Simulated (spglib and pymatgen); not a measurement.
Space group R-3c, hexagonal axes (No. 167); a = b = 7.5682 Å, c = 19.8195 Å, α = β = 90.00°, γ = 120.00°

```csv
atom,site,symmetry,x,y,z
Sc,6b,-3.,0.0000,0.0000,0.0000
Si,6a,32,0.0000,0.0000,0.2500
Si,36f,1,0.0119,0.2030,0.1366
Rh,18e,.2,0.3220,0.3220,0.7500
```

Q: Decompose the zone-centre vibrations into irreducible representations and say which are IR or Raman active.

A: Point group -3m, 22 atoms in the primitive cell, 66 modes. Γ = 4A1g + 6A2g + 10Eg + 5A1u + 7A2u + 12Eu. Acoustic: A2u + Eu. IR active: 6A2u + 11Eu. Raman active: 4A1g + 10Eg. Silent: 6A2g + 5A1u. (Labels as in phonopy's character tables, standard setting.)

The structure is the DFT-relaxed one (GGA, GGA+U or r2SCAN) of Materials Project entry mp-13619. Worked out with spglib and pymatgen to 0.01 Å.
